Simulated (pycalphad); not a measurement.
Computed with pycalphad from the COST 507 light-alloy database (1999), at 1 atm. These are 1990s assessments: newer ones move some temperatures and phases. Diffusion is slow at the low end, where real alloys seldom reach equilibrium.

**Question.** How does the equilibrium phase assembly of Cu-1.47Ni (at.%) change on cooling from 1677 °C to 237 °C?

**Answer.** 
```
T (°C)  phases above  phases below
------  ------------  ------------
1093.6        liquid  fcc + liquid
1090.5  fcc + liquid           fcc
```
Changes were sought between steps of 40 K, so a narrower field can be missed.
